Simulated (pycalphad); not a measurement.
An equivalent pycalphad script:

```python
from pycalphad import Database, equilibrium, calculate, variables as v
import numpy as np
db = Database('COST507.tdb')
comps = ['ZN', 'AL', 'VA']
phases = ['FCC_A1', 'HCP_ZN', 'LIQUID']
eq = equilibrium(db, comps, phases, {v.X('AL'): 0.0018, v.T: np.arange(850, 299, -20), v.P: 101325, v.N: 1}, output=['HM', 'SM'])
```

All values are pycalphad results on the COST 507 light-alloy database (1999) (1 atm), not direct measurements. These are 1990s assessments: newer ones move some temperatures and phases. Phase fractions are per mole of atoms. Diffusion is slow at the low end, where real alloys seldom reach equilibrium.

Results at three of the temperatures:

```
T = 710.00 K, P = 101325 Pa, N = 1 mol of atoms
G = -35192 J/mol, H = 18684 J/mol, S = 75.88 J/(mol K)  (SER reference)
chemical potentials (J/mol): Zn -35162, Al -52060
phase             fraction      x(Zn)      x(Al)
LIQUID              1.0000     0.9982     0.0018
```

```
T = 610.00 K, P = 101325 Pa, N = 1 mol of atoms
G = -28687 J/mol, H = 8428 J/mol, S = 60.84 J/(mol K)  (SER reference)
chemical potentials (J/mol): Zn -28677, Al -34131
phase             fraction      x(Zn)      x(Al)
HCP_ZN              1.0000     0.9982     0.0018
```

```
T = 570.00 K, P = 101325 Pa, N = 1 mol of atoms
G = -26291 J/mol, H = 7293 J/mol, S = 58.92 J/(mol K)  (SER reference)
chemical potentials (J/mol): Zn -26285, Al -29757
phase             fraction      x(Zn)      x(Al)
HCP_ZN              1.0000     0.9982     0.0018
```

Changes of the phase set, refined by bisection:

```json
[
 {"T (°C)": "418.8", "phases above": "liquid", "phases below": "hcp (Zn) + liquid"},
 {"T (°C)": "417.4", "phases above": "hcp (Zn) + liquid", "phases below": "hcp (Zn)"},
 {"T (°C)": "121.9", "phases above": "hcp (Zn)", "phases below": "fcc + hcp (Zn)"}
]
```

HCP_ZN is hcp (Zn).
